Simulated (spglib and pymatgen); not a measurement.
## InTe₅Pb₄ in I4/mmm

Space group I4/mmm (No. 139); a = 4.5993 Å, b = 4.5993 Å, c = 33.1287 Å, α = 90.00°, β = 90.00°, γ = 90.00°

| atom | site | symmetry | x | y | z |
|---|---|---|---|---|---|
| In | 2a | 4/mmm | 0.0000 | 0.0000 | 0.0000 |
| Te | 2b | 4/mmm | 0.0000 | 0.0000 | 0.5000 |
| Te | 4e | 4mm | 0.0000 | 0.0000 | 0.3001 |
| Te | 4e | 4mm | 0.0000 | 0.0000 | 0.0995 |
| Pb | 4e | 4mm | 0.0000 | 0.0000 | 0.4001 |
| Pb | 4e | 4mm | 0.0000 | 0.0000 | 0.1998 |

Question: Expand the sites to the full conventional cell.

Answer: 20 atoms, in fractional coordinates:

```
atom       x       y       z
----  ------  ------  ------
In    0.0000  0.0000  0.0000
In    0.5000  0.5000  0.5000
Te    0.0000  0.0000  0.5000
Te    0.5000  0.5000  0.0000
Te    0.0000  0.0000  0.3001
Te    0.0000  0.0000  0.6999
Te    0.5000  0.5000  0.1999
Te    0.5000  0.5000  0.8001
Te    0.0000  0.0000  0.0995
Te    0.0000  0.0000  0.9005
Te    0.5000  0.5000  0.4005
Te    0.5000  0.5000  0.5995
Pb    0.0000  0.0000  0.4001
Pb    0.0000  0.0000  0.5999
Pb    0.5000  0.5000  0.0999
Pb    0.5000  0.5000  0.9001
Pb    0.0000  0.0000  0.1998
Pb    0.0000  0.0000  0.8002
Pb    0.5000  0.5000  0.3002
Pb    0.5000  0.5000  0.6998
```

Structure: Materials Project mp-1223727, relaxed with DFT. Analysis: spglib and pymatgen, 0.01 Å.
